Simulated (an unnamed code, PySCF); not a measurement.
Gas-phase reaction (SMILES): C=C(F)CC=O [3-fluorobut-3-enal] + 7 [H][H] (H2) -> 4 C (CH4) + F (HF) + O (H2O); energy of full hydrogenation.

Geometries: B3LYP-D3(BJ)/def2-TZVP minima from the unnamed code, one conformer each, not searched for the lowest. Valence correlation only, unless marked. Spin-orbit coupling is left out. Non-relativistic. CBS marks a two-point X^-3 extrapolation of the correlation energy; Hartree-Fock from the larger set. [CCSD(T)-MP2]/basis is that difference in the basis named. Thermal terms are rigid-rotor harmonic-oscillator values from B3LYP-D3(BJ) frequencies (unnamed code or PySCF) at 298.15 K and 1 atm. 1 Eh = 627.5095 kcal/mol.

```csv
species,"E, RI-MP2/CBS(cc-pVTZ,cc-pVQZ)+[CCSD(T)-MP2]/cc-pVTZ (unnamed code) (Eh)","E, PBE-D3(BJ)/def2-TZVPD (unnamed code + dftd3) (Eh)",H - E (Eh),G - E (Eh)
C=C(F)CC=O,-330.13356,-330.23060,0.08875,0.05043
[H][H] (H2),-1.17529,-1.16598,0.01336,-0.00144
C (CH4),-40.46125,-40.46420,0.04840,0.02728
F (HF),-100.39237,-100.39533,0.01259,-0.00713
O (H2O),-76.37659,-76.38147,0.02495,0.00353
```

Task: Work out ΔE and ΔH, ΔG, ΔS and the equilibrium constant at 298.15 K at the first level, then ΔH at the second.

Result: 
1. ΔE = [4×(-40.46125) + (-100.39237) + (-76.37659)] - [(-330.13356) + 7×(-1.17529)] = -0.25337 Eh = -159.0 kcal/mol at RI-MP2/CBS(cc-pVTZ,cc-pVQZ)+[CCSD(T)-MP2]/cc-pVTZ.
2. The terms H - E add up to 0.04887 Eh, so ΔH = (-0.25337 + (0.04887))×627.5095 = -128.3 kcal/mol.
3. The terms G - E add up to 0.06517 Eh, so ΔG = -118.1 kcal/mol, and ΔS = (0.04887 - (0.06517))×627509.5/298.15 = -34.3 cal/(mol K).
4. log10 K = -ΔG/(RT ln 10) = 86.6, with RT ln 10 = 1.3642 kcal/mol.
5. With ΔH and ΔS taken as constant, ΔG changes sign near ΔH/ΔS = 3740 K, a rough figure that leaves out heat capacities.
6. At PBE-D3(BJ)/def2-TZVPD the same steps give ΔE = -151.3 and ΔH = -120.7 kcal/mol, a shift of +7.6 from the first level.
7. These values are not checked against measurement here, since the tables used lack a sound gas-phase enthalpy of formation for at least one species.
